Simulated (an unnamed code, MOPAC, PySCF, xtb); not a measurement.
Pair of molecules: CH4 (SMILES C) (first 5 atoms) with C3H8O (SMILES CC(C)O); geometry from B3LYP-D3(BJ)/def2-TZVP, rigid monomers moved along the line of their centres of mass till H3···O9 is 2.35 Å.
(charge 0, multiplicity 1):
```xyz
17

C     -0.024     0.086     0.257
H      0.551     0.997     0.425
H     -0.028    -0.517     1.164
H     -1.047     0.350    -0.010
H      0.427    -0.477    -0.560
C      1.260     0.738     3.932
C      0.000    -0.079     4.183
C     -1.266     0.680     3.830
O     -0.007    -1.273     3.390
H      1.266     1.642     4.545
H      1.321     1.029     2.882
H      2.156     0.164     4.182
H     -0.039    -0.356     5.245
H     -2.142     0.053     3.996
H     -1.249     0.976     2.779
H     -1.357     1.577     4.443
H      0.806    -1.761     3.561
```

Interaction energies are E(AB) − E(A) − E(B) at the monomers' geometry in the complex; basis-set methods are counterpoise corrected. Rows marked so take none.

Rows in 6-31G* carry no dispersion term and start afresh at each structure (6-31G* with six Cartesian d functions). The state that AM1, PM3, PM7 reach isn't checked; PM7 holds dispersion and hydrogen-bond terms.

Programs: unnamed code; MOPAC for AM1, PM3, PM7 (differences of heats of formation); PySCF for 6-31G* rows, the dispersion terms; xtb for the GFN methods. Values without a source in brackets are computed.

```json
[
 {"level": "AM1", "interaction energy (kcal/mol)": "-0.72"},
 {"level": "PM3", "interaction energy (kcal/mol)": "-0.55"},
 {"level": "PM7", "interaction energy (kcal/mol)": "-1.53"},
 {"level": "GFN1-xTB", "interaction energy (kcal/mol)": "-1.51"},
 {"level": "PBE/def2-TZVPPD", "interaction energy (kcal/mol)": "0.28"},
 {"level": "r2SCAN-D3(BJ)/def2-TZVPPD", "interaction energy (kcal/mol)": "-0.84"},
 {"level": "B3LYP/6-31G* (no counterpoise)", "interaction energy (kcal/mol)": "-0.66"},
 {"level": "B3LYP-D4/def2-TZVPPD", "interaction energy (kcal/mol)": "…"},
 {"level": "wB97M-V/def2-TZVPPD", "interaction energy (kcal/mol)": "-0.86"}
]
```

**Question.** Complete the blanks.

**Answer.** 
- B3LYP-D4/def2-TZVPPD, interaction energy (kcal/mol): -0.78
